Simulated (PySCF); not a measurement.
Gas-phase reaction: 5 H2Te + C4H10 (n-butane) + 2 C3H5 (allyl) ⇌ 5 Te(CH3)2

Method: PySCF energies plus ideal-gas RRHO corrections (1 bar). † marks an energy on the PBE0/def2-TZVP geometry and frequencies; other levels use their own. MP2 freezes the core. Open shells (unrestricted): C3H5 (allyl) (multiplicity 2); the rest are closed-shell singlets. B3LYP is the form with VWN-RPA correlation. Te: scalar-relativistic def2 core potential, no spin-orbit coupling. MP2 isn't extrapolated to the basis-set limit. Warning, spin contamination: C3H5 (allyl) (MP2/def2-TZVPP†).

```
level               ΔH°(298 K), kJ
------------------  --------------
B3LYP/def2-TZVP†               [?]
BLYP/def2-TZVP†               -322
MP2/def2-TZVPP†                [?]
PBE/def2-SVP                   [?]
PBE0/def2-SVP†                -327
r2SCAN/def2-TZVP†             -378
LDA/def2-TZVP†                -452
ωB97X-V/def2-TZVP†             [?]
```

Q: Fill in the missing entries.

A: 
- B3LYP/def2-TZVP†, ΔH°(298 K), kJ: -337
- MP2/def2-TZVPP†, ΔH°(298 K), kJ: -544
- PBE/def2-SVP, ΔH°(298 K), kJ: -336
- ωB97X-V/def2-TZVP†, ΔH°(298 K), kJ: -418
